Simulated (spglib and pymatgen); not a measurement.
Ba₃ErIrRuO₉ in P6₃mc

Space group P6₃mc (No. 186); a = b = 5.9476 Å, c = 14.6117 Å, α = β = 90.00°, γ = 120.00°

| atom | site | symmetry | x | y | z |
|---|---|---|---|---|---|
| Ba | 2a | 3m. | 0.0000 | 0.0000 | 0.2499 |
| Ba | 2b | 3m. | 0.6667 | 0.3333 | 0.0917 |
| Ba | 2b | 3m. | 0.6667 | 0.3333 | 0.4059 |
| Er | 2a | 3m. | 0.0000 | 0.0000 | 0.4991 |
| Ru | 2b | 3m. | 0.3333 | 0.6667 | 0.1623 |
| Ir | 2b | 3m. | 0.3333 | 0.6667 | 0.3365 |
| O | 6c | .m. | 0.0211 | 0.5105 | 0.2491 |
| O | 6c | .m. | 0.1753 | 0.3505 | 0.0873 |
| O | 6c | .m. | 0.1757 | 0.3515 | 0.4151 |

The cell is strained by +2 % along [100]; perpendicular directions and fractional coordinates are kept.

Question: Which space group has the crystal after this change?

Answer: Orthorhombic, point group mm2 (order 4, from 12), Pearson symbol oS60. (No energy is implied.) Sites in one of the equivalent settings:

Space group Cmc2₁ (No. 36); a = 6.0666 Å, b = 10.3016 Å, c = 14.6117 Å, α = 90.00°, β = 90.00°, γ = 90.00°

```json
[
 {"atom": "Ba", "site": "4a", "symmetry": "m..", "x": "0.0000", "y": "0.0000", "z": "0.2501"},
 {"atom": "Ba", "site": "4a", "symmetry": "m..", "x": "0.0000", "y": "0.6667", "z": "0.4083"},
 {"atom": "Ba", "site": "4a", "symmetry": "m..", "x": "0.0000", "y": "0.6667", "z": "0.0941"},
 {"atom": "Er", "site": "4a", "symmetry": "m..", "x": "0.0000", "y": "0.0000", "z": "0.0009"},
 {"atom": "Ru", "site": "4a", "symmetry": "m..", "x": "0.0000", "y": "0.3333", "z": "0.3377"},
 {"atom": "Ir", "site": "4a", "symmetry": "m..", "x": "0.0000", "y": "0.3333", "z": "0.1635"},
 {"atom": "O", "site": "4a", "symmetry": "m..", "x": "0.0000", "y": "0.4894", "z": "0.2509"},
 {"atom": "O", "site": "8b", "symmetry": "1", "x": "0.2342", "y": "0.2553", "z": "0.2509"},
 {"atom": "O", "site": "4a", "symmetry": "m..", "x": "0.0000", "y": "0.1753", "z": "0.4127"},
 {"atom": "O", "site": "8b", "symmetry": "1", "x": "0.2371", "y": "0.4124", "z": "0.4127"},
 {"atom": "O", "site": "4a", "symmetry": "m..", "x": "0.0000", "y": "0.1757", "z": "0.0849"},
 {"atom": "O", "site": "8b", "symmetry": "1", "x": "0.2364", "y": "0.4121", "z": "0.0849"}
]
```

The structure is the DFT-relaxed one (GGA, GGA+U or r2SCAN) of Materials Project entry mp-1228390. Worked out with spglib and pymatgen to 0.01 Å.
